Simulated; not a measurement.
A self-consistent single point of PdF4 (P1, 10 atoms in the cell) with the unnamed code.

Computed with PBEsol, default PAW files made with PBE (plane waves; the unnamed code).

```
PdF4
1.0
    5.55753     0.00000     0.00000
   -2.29349     5.06222     0.00000
   -1.63202    -2.53110     4.75037
Pd F
2 8
Direct
  0.25641   0.76279   0.50555
  0.01469   0.00869   0.00726
  0.41826   0.20524   0.18352
  0.02626   0.24623   0.82157
  0.01568   0.30759   0.31220
  0.98271   0.70294   0.69036
  0.55397   0.76282   0.81163
  0.94826   0.73534   0.18264
  0.49421   0.77208   0.32091
  0.45564   0.16860   0.68696
```

Reference input (self-consistent single point, DFT, PBE0, plane waves, default PAW files made with PBE): basis.ecutwfc = 420 eV; kpoints.mp_grid.grid = 3 3 3; hamiltonian.xc = pbe0; hamiltonian.pseudopotentials = {kind: paw} (the program's default PAW files); scf.occupations.method = fixed. This run's input differs from it in these lines:

Input for the unnamed code:
```diff
@@ -23,3 +23,3 @@
 hamiltonian:
-  xc: pbe0
+  xc: pbesol
   pseudopotentials:
```

The program printed (abridged):

```
SCF iter   1: F=—  HF=-20206.197832 eV  |F-HF|=—  |Δ(HF+E_count)|=         —  Δρ=1.71e-2  dr2=2.53e-1  ethr=1.77e-3  ⟨swp⟩=5.0  Hψ=2831  notcnv=0  defer=112
all-band conjugate gradients solve this SCF's bands
preconditioner: auto → Resta (q_TF=auto, 2.564 Å⁻¹)
SCF iter   2: F=—  HF=-20206.150001 eV  |F-HF|=—  |Δ(HF+E_count)|=   4.78e-2  Δρ=7.62e-3  dr2=6.29e-2  ethr=2.75e-4  ⟨swp⟩=2.2  Hψ=1257  notcnv=0  defer=111
   [... lines left out ...]
SCF iter   8: F=—  HF=-20206.139816 eV  |F-HF|=—  |Δ(HF+E_count)|=   3.39e-6  Δρ=4.19e-5  dr2=1.68e-6  ethr=4.45e-8  ⟨swp⟩=2.0  Hψ=1180  notcnv=0  defer=83
SCF iter   9: F=—  HF=-20206.139818 eV  |F-HF|=—  |Δ(HF+E_count)|=   1.60e-6  Δρ=3.42e-5  dr2=1.17e-6  ethr=1.83e-9  ⟨swp⟩=2.0  Hψ=1165  notcnv=0  defer=83
SCF iter  10: F=—  HF=-20206.139818 eV  |F-HF|=—  |Δ(HF+E_count)|=   9.13e-8  Δρ=1.11e-5  dr2=1.14e-7  ethr=1.27e-9  ⟨swp⟩=2.1  Hψ=1051  notcnv=0  defer=83
SCF iter  11: F=-20206.139818 eV  HF=-20206.139818 eV  |F-HF|=1.94e-8  |Δ(HF+E_count)|=   1.58e-7  Δρ=3.45e-6  dr2=1.50e-8  ethr=1.09e-10  ⟨swp⟩=11.9  Hψ=3601  notcnv=0
SCF 1 converged in 11 iterations: F = -20206.139818 eV  dr2 = 1.50e-8
Free energy (F): -20206.139818 eV
Internal energy: -20206.139818 eV  (E = F + TS)
E sigma→0 (E₀):  -20206.139818 eV
Fermi energy:    2.902653 eV
--- Forces (eV/Å), atoms counted from 1 ---
  atom   1  Pd     1.20313550    -0.86912863    -0.96452454
  atom   2  Pd    -1.77958094     0.92856690    -1.25837957
  atom   3  F      0.80954501     0.13286875     0.54160684
  atom   4  F      0.16581575    -1.03735525     0.45553360
  atom   5  F      0.37855314    -0.20710555    -0.25843697
  atom   6  F      0.15340966     0.37110477     0.24546605
  atom   7  F     -0.25687165     0.39858911    -0.23932739
  atom   8  F      0.49633424    -0.07138524     0.68138860
  atom   9  F     -1.00310288    -0.23171735     0.43748046
  atom  10  F     -0.16720255     0.58562169     0.35919268
--- Stress (GPa, compression-positive) ---
       -4.220983       0.776332       0.958762
        0.776332      -3.159968       1.972379
        0.958762       1.972379      -4.537269
  P = ⅓ Tr σ = -3.9727 GPa (-39.727 kbar)
  The stress holds the Pulay correction. Without it, at fixed plane waves, as pw.x and ABINIT print it: P = -4.8208 GPa
```

The run converged in 11 iterations. Against the reference run the pressure goes from -6.13 to -3.97 GPa, the largest force goes from 2.454 to 2.369 eV/Å and the gap on the mesh goes from 3.431 to 0.657 eV.

The starting cell comes from a database of computed structures (which also holds hypothetical and non-ambient phases and stackings), without a prior relaxation at this level. Its lattice was rescaled by a random factor within 2.5 % of one. With a pressure of about -4 GPa the cell is away from its equilibrium volume at this level. Forces in this geometry exceed 1 eV/Å. The unnamed code's pressure includes its estimate of the finite-basis (Pulay) stress. Without the estimate this run gives -4.82 GPa.
